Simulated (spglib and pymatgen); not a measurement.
**K3ScSi2O7: one structure**

```
CELL_PARAMETERS angstrom
      5.68078     0.00000     0.00000
     -2.84039     4.91970     0.00000
      0.00000     0.00000    13.84421
ATOMIC_POSITIONS crystal
  K  0.66667 0.33333 0.90717
  K  0.33333 0.66667 0.09283
  K  0.33333 0.66667 0.40717
  K  0.66667 0.33333 0.59283
  K  0.00000 0.00000 0.75000
  K  0.00000 0.00000 0.25000
  Sc 0.00000 0.00000 0.00000
  Sc 0.00000 0.00000 0.50000
  Si 0.66667 0.33333 0.12905
  Si 0.33333 0.66667 0.87095
  Si 0.33333 0.66667 0.62905
  Si 0.66667 0.33333 0.37095
  O  0.17508 0.82492 0.90764
  O  0.82492 0.17508 0.09236
  O  0.35016 0.17508 0.40764
  O  0.64984 0.82492 0.59236
  O  0.17508 0.35016 0.90764
  O  0.82492 0.64984 0.09236
  O  0.82492 0.17508 0.40764
  O  0.17508 0.82492 0.59236
  O  0.64984 0.82492 0.90764
  O  0.35016 0.17508 0.09236
  O  0.82492 0.64984 0.40764
  O  0.17508 0.35016 0.59236
  O  0.33333 0.66667 0.75000
  O  0.66667 0.33333 0.25000
```

Task: Write the same structure as an XYZ file.

Result: 
```xyz
26
Lattice="5.6808 0.0000 0.0000 -2.8404 4.9197 0.0000 0.0000 0.0000 13.8442" Properties=species:S:1:pos:R:3 pbc="T T T"
K      2.8404     1.6399    12.5591
K      0.0000     3.2798     1.2852
K      0.0000     3.2798     5.6369
K      2.8404     1.6399     8.2073
K      0.0000     0.0000    10.3832
K      0.0000     0.0000     3.4611
Sc     0.0000     0.0000     0.0000
Sc     0.0000     0.0000     6.9221
Si     2.8404     1.6399     1.7866
Si     0.0000     3.2798    12.0576
Si     0.0000     3.2798     8.7087
Si     2.8404     1.6399     5.1355
O     -1.3485     4.0584    12.5656
O      4.1889     0.8613     1.2787
O      1.4919     0.8613     5.6435
O      1.3485     4.0584     8.2008
O      0.0000     1.7227    12.5656
O      2.8404     3.1970     1.2787
O      4.1889     0.8613     5.6435
O     -1.3485     4.0584     8.2008
O      1.3485     4.0584    12.5656
O      1.4919     0.8613     1.2787
O      2.8404     3.1970     5.6435
O      0.0000     1.7227     8.2008
O      0.0000     3.2798    10.3832
O      2.8404     1.6399     3.4611
```

The structure is the DFT-relaxed one (GGA, GGA+U or r2SCAN) of Materials Project entry mp-557577. (spglib and pymatgen; tolerance 0.01 Å.)
